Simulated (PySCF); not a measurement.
Gas-phase reaction: SnF₂ + 2 HCl = SnH₂Cl₂ + F₂

Energies from PySCF, thermal terms from the rigid-rotor harmonic-oscillator model, ideal gas at 1 bar. † marks an energy on the PBE0/def2-TZVP geometry and frequencies; other levels use their own. CCSD(T) freezes the core. All species are closed-shell singlets. B3LYP is the form with VWN-RPA correlation. Sn: scalar-relativistic def2 core potential, no spin-orbit coupling. SnH₂Cl₂: computed as isolated molecules; such fragments, hydroxides, amides, oligomers or adducts are transient or little studied in the gas. CCSD(T) isn't extrapolated to the basis-set limit; its ΔH°(298 K) is 494.8 kJ in def2-SVP and 519.9 kJ in def2-TZVPP. The harmonic model lacks anharmonicity and excited electronic states, which grow with temperature; levels with a mode under 35 cm⁻¹ are left out. Soft modes under 120 cm⁻¹ make the harmonic entropy rough for SnH₂Cl₂.

```json
[
 {"level": "B3LYP/def2-TZVP†", "ΔE electronic, kJ": "546", "ΔH°(298 K), kJ": "545", "ΔS°(298 K), J/K": "-139", "ΔG°(2500 K), kJ": "868"},
 {"level": "BLYP/def2-TZVP†", "ΔE electronic, kJ": "550", "ΔH°(298 K), kJ": "550", "ΔS°(298 K), J/K": "-139", "ΔG°(2500 K), kJ": "873"},
 {"level": "CCSD(T)/def2-TZVPP†", "ΔE electronic, kJ": "520", "ΔH°(298 K), kJ": "520", "ΔS°(298 K), J/K": "-139", "ΔG°(2500 K), kJ": "843"},
 {"level": "M06-2X/def2-TZVP†", "ΔE electronic, kJ": "530", "ΔH°(298 K), kJ": "529", "ΔS°(298 K), J/K": "-139", "ΔG°(2500 K), kJ": "852"},
 {"level": "PBE/def2-SVP", "ΔE electronic, kJ": "474", "ΔH°(298 K), kJ": "473", "ΔS°(298 K), J/K": "-138", "ΔG°(2500 K), kJ": "790"},
 {"level": "PBE/def2-TZVP†", "ΔE electronic, kJ": "516", "ΔH°(298 K), kJ": "516", "ΔS°(298 K), J/K": "-139", "ΔG°(2500 K), kJ": "838"},
 {"level": "PBE0/def2-QZVP†", "ΔE electronic, kJ": "527", "ΔH°(298 K), kJ": "527", "ΔS°(298 K), J/K": "-139", "ΔG°(2500 K), kJ": "850"},
 {"level": "PBE0/def2-TZVP", "ΔE electronic, kJ": "513", "ΔH°(298 K), kJ": "513", "ΔS°(298 K), J/K": "-139", "ΔG°(2500 K), kJ": "836"},
 {"level": "ωB97M-V/def2-TZVP†", "ΔE electronic, kJ": "518", "ΔH°(298 K), kJ": "518", "ΔS°(298 K), J/K": "-139", "ΔG°(2500 K), kJ": "841"}
]
```
ΔH° is lowest at PBE/def2-SVP and highest at BLYP/def2-TZVP†. No reference value is set beside these.
